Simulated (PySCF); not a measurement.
Gas-phase reaction: TiCl₄ + 4 HBr → TiBr₄ + 4 Cl + 2 H₂

Energies from PySCF (xtb for GFN2), thermal terms from the rigid-rotor harmonic-oscillator model, ideal gas at 1 bar. † marks an energy on the PBE0/def2-TZVP geometry and frequencies; other levels use their own. CCSD(T) freezes the core. 6-31G* has spherical d functions here. Open shells (unrestricted): Cl (multiplicity 2); the rest are closed-shell singlets. GFN2 has no spin-polarisation term. Spin-orbit splitting is ignored; it lowers the true energy and changes the entropy of Cl. B3LYP is the form with VWN-RPA correlation. Br: all electrons, no relativistic terms. CCSD(T) isn't extrapolated to the basis-set limit. Warning, large T1 diagnostic: TiCl₄ (CCSD(T)/def2-SVP†).

```tsv
level	ΔH°(298 K), kJ
B3LYP/def2-TZVP†	825
CCSD(T)/def2-SVP†	…
GFN2-xTB	829
HF/6-31G*	502
HF/def2-TZVP†	585
M06-2X/def2-TZVP†	841
PBE0/def2-SVP†	…
PBE0/def2-TZVP	864
ωB97M-V/def2-TZVP†	…
ωB97X-V/def2-TZVP†	…
```

Problem. Some entries are withheld; supply them.

Solution. 
- CCSD(T)/def2-SVP†, ΔH°(298 K), kJ: 776
- PBE0/def2-SVP†, ΔH°(298 K), kJ: 877
- ωB97M-V/def2-TZVP†, ΔH°(298 K), kJ: 876
- ωB97X-V/def2-TZVP†, ΔH°(298 K), kJ: 867
